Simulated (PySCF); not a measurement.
3-hydroxypropanenitrile (C3H5NO), SMILES N#CCCO. Atoms are numbered in the order given.

```xyz
10

N      2.5302     0.2501     0.4030
C      1.4773    -0.1329     0.1130
C      0.1342    -0.5704    -0.2373
C     -0.9433     0.4645     0.1146
O     -2.2216    -0.0115    -0.1753
H      0.1099    -0.7893    -1.3184
H     -0.0895    -1.5138     0.2855
H     -0.9087     0.6649     1.1962
H     -0.7165     1.4204    -0.3943
H     -2.3431    -0.0088    -1.1303
```

Geometry optimised at PBE0-D3(BJ)/def2-SVP. Other conformers were not sampled.

All values below come from PBE/pcSseg-1 run with PySCF.

GIAO shieldings, no solvent; atoms listed in one row are averaged. δ = σ(ref) − σ: ¹⁵N against NH3 (σ = 267.0 ppm); ¹³C against TMS (σ = 182.0 ppm); ¹⁷O against H2O (σ = 334.3 ppm); ¹H against TMS (σ = 31.49 ppm), references at their B3LYP-D3(BJ)/def2-TZVP geometries, non-relativistic.

Computed chemical shifts:
```
nucleus  atoms  count  δ (ppm)
-------  -----  -----  -------
¹⁵N         N1      1    306.2
¹³C         C2      1    117.9
¹³C         C4      1     67.5
¹³C         C3      1     26.3
¹⁷O         O5      1     52.4
¹H          H9      1     4.25
¹H          H8      1     4.11
¹H          H7      1     2.69
¹H          H6      1     2.22
¹H         H10      1     0.20
```
